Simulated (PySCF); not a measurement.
Ligands exchanged one at a time, Ge Br-OCH3. Isolated molecules, 0 K electronic values unless said otherwise. One relaxed conformer stands for each flexible species; it need not be the lowest. Strings in code marks are SMILES.

The T1 excitation (TDA) from two functionals at the same geometries (PBE0-D3(BJ)/def2-SVP), both in PySCF: PBE-D3(BJ)/def2-TZVP and PBE0-D3(BJ)/def2-TZVP. Excitations are Tamm–Dancoff values on a coarser integration grid. The basis has no diffuse functions, so Rydberg states are missing or too high.

```csv
species,PBE-D3(BJ)/def2-TZVP (eV)
1 of 4 Br replaced by OCH3 (`C[O][Ge]([Br])([Br])[Br]` (C–O–Ge–Br torsion 60°)),3.93
"2 of 4 Br replaced by OCH3 (`C[O][Ge]([Br])([Br])[O]C` (C–O–Ge–Br torsion -179°, Br–Ge–O–C torsion 63°))",4.39
3 of 4 Br replaced by OCH3 (`[Br][Ge]([O]C)([O]C)[O]C`),5.02
4 of 4 Br replaced by OCH3 (`C[O][Ge]([O]C)([O]C)[O]C`),5.47
```

### Question
What does PBE0-D3(BJ)/def2-TZVP give for each?

### Answer

- 1 of 4 Br replaced by OCH3 (`C[O][Ge]([Br])([Br])[Br]` (C–O–Ge–Br torsion 60°)): 4.67
- 2 of 4 Br replaced by OCH3 (`C[O][Ge]([Br])([Br])[O]C` (C–O–Ge–Br torsion -179°, Br–Ge–O–C torsion 63°)): 5.21
- 3 of 4 Br replaced by OCH3 (`[Br][Ge]([O]C)([O]C)[O]C`): 5.94
- 4 of 4 Br replaced by OCH3 (`C[O][Ge]([O]C)([O]C)[O]C`): 6.44
Over these rows, drawn at random from the members with no instability flagged (it was tested for open shells, ions and some series alone), PBE minus PBE0-D3(BJ): mean -0.86 eV, from -0.97 eV to -0.74 eV.
